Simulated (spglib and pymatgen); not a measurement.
Space group Pnma (No. 62); a = 5.703 Å, b = 3.397 Å, c = 10.753 Å, α = 90.00°, β = 90.00°, γ = 90.00°

```csv
atom,site,symmetry,x,y,z
Y,4c,.m.,0.0869,0.2500,0.1378
Mo,4c,.m.,0.0984,0.7500,0.3898
C,4c,.m.,0.1576,0.2500,0.7526
C,4c,.m.,0.2211,0.2500,0.4820
```

Task: List the strongest reflections for Cu Kα radiation (λ = 1.54184 Å).

Result: Simulated powder pattern, Cu Kα, λ = 1.54184 Å (kinematic, ideal powder, no thermal factors, no anomalous dispersion; the 30 strongest lines at most, above 1 %, up to 2θ = 90°):

| 2θ (°) | d (Å) | I/Imax (%) | hkl |
|---|---|---|---|
| 29.43 | 3.035 | 2.9 | (103) |
| 31.37 | 2.852 | 4.9 | (200) |
| 31.77 | 2.817 | 22 | (111) |
| 32.48 | 2.756 | 31 | (201) |
| 33.33 | 2.688 | 29 | (004) |
| 34.98 | 2.565 | 100 | (112) |
| 36.97 | 2.432 | 2.8 | (104) |
| 39.83 | 2.263 | 18 | (113) |
| 40.42 | 2.232 | 25 | (203) |
| 44.79 | 2.023 | 2.6 | (212) |
| 46.42 | 1.956 | 6.1 | (204) |
| 52.88 | 1.731 | 7.6 | (115) |
| 53.36 | 1.717 | 7.4 | (205) |
| 53.99 | 1.698 | 12 | (020) |
| 56.09 | 1.640 | 20 | (311) |
| 60.64 | 1.527 | 16 | (116) |
| 61.60 | 1.506 | 11 | (313) |
| 64.44 | 1.446 | 8.8 | (221) |
| 64.95 | 1.436 | 8.7 | (024) |
| 65.46 | 1.426 | 2.7 | (400) |
| 66.11 | 1.413 | 3.2 | (401) |
| 67.62 | 1.385 | 3.9 | (216) |
| 69.51 | 1.352 | 2.7 | (207) |
| 69.56 | 1.351 | 9.2 | (223) |
| 70.00 | 1.344 | 3.3 | (008) |
| 71.87 | 1.314 | 6.7 | (315) |
| 73.90 | 1.282 | 2.9 | (224) |
| 75.47 | 1.260 | 3.1 | (404) |
| 79.35 | 1.207 | 4.5 | (225) |
| 86.31 | 1.127 | 4.9 | (317)+(019) |

Structure: Materials Project mp-1189984, relaxed with DFT. Analysis: spglib and pymatgen, 0.01 Å.
